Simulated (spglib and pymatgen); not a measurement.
```cif
data_Ce2O8Sr4
_chemical_formula_sum 'Sr4 Ce2 O8'
_space_group_name_H-M_alt 'Pbam'
_space_group_IT_number 55
_space_group_name_Hall '-P 2 2ab'
_cell_length_a 6.12415
_cell_length_b 10.34482
_cell_length_c 3.61843
_cell_angle_alpha 90.000
_cell_angle_beta 90.000
_cell_angle_gamma 90.000
loop_
_atom_site_label
_atom_site_type_symbol
_atom_site_symmetry_multiplicity
_atom_site_Wyckoff_symbol
_atom_site_fract_x
_atom_site_fract_y
_atom_site_fract_z
_atom_site_occupancy
Sr1 Sr 4 h 0.43640 0.17932 0.50000 1
Ce1 Ce 2 a 0.00000 0.00000 0.00000 1
O1 O 4 h 0.27386 0.45702 0.50000 1
O2 O 4 g 0.14327 0.19405 0.00000 1
```

Question: What layers does a cut along (100) meet, and what is the surface unit cell?

Answer: Surface mesh 3.618 Å × 10.345 Å, angle 90.0°, area 37.43 Å². The stacking repeats (up to a lateral shift) every 6.124 Å. Layers (atoms within 0.1 Å grouped), per mesh:

```json
[
 {"layer": "1", "height (Å)": "0.00", "atoms": "O", "formal charge": "-2", "gap to next (Å)": "0.49"},
 {"layer": "2", "height (Å)": "0.49", "atoms": "Sr", "formal charge": "+2", "gap to next (Å)": "0.39"},
 {"layer": "3", "height (Å)": "0.88", "atoms": "Ce", "formal charge": "+4", "gap to next (Å)": "0.39"},
 {"layer": "4", "height (Å)": "1.27", "atoms": "Sr", "formal charge": "+2", "gap to next (Å)": "0.49"},
 {"layer": "5", "height (Å)": "1.75", "atoms": "O", "formal charge": "-2", "gap to next (Å)": "0.51"},
 {"layer": "6", "height (Å)": "2.26", "atoms": "O", "formal charge": "-2", "gap to next (Å)": "0.29"},
 {"layer": "7", "height (Å)": "2.55", "atoms": "O", "formal charge": "-2", "gap to next (Å)": "0.51"},
 {"layer": "8", "height (Å)": "3.06", "atoms": "O", "formal charge": "-2", "gap to next (Å)": "0.49"},
 {"layer": "9", "height (Å)": "3.55", "atoms": "Sr", "formal charge": "+2", "gap to next (Å)": "0.39"},
 {"layer": "10", "height (Å)": "3.94", "atoms": "Ce", "formal charge": "+4", "gap to next (Å)": "0.39"},
 {"layer": "11", "height (Å)": "4.33", "atoms": "Sr", "formal charge": "+2", "gap to next (Å)": "0.49"},
 {"layer": "12", "height (Å)": "4.82", "atoms": "O", "formal charge": "-2", "gap to next (Å)": "0.51"},
 {"layer": "13", "height (Å)": "5.32", "atoms": "O", "formal charge": "-2", "gap to next (Å)": "0.29"},
 {"layer": "14", "height (Å)": "5.62", "atoms": "O", "formal charge": "-2", "gap to next (Å)": "0.51"}
]
```

With formal charges Sr +2, Ce +4, O -2: the layers are charged, but a repeat unit that starts at layer 7 has no dipole, Tasker type II (non-polar for that cut).

Structure: Materials Project mp-15743, relaxed with DFT. (spglib and pymatgen; tolerance 0.01 Å.)
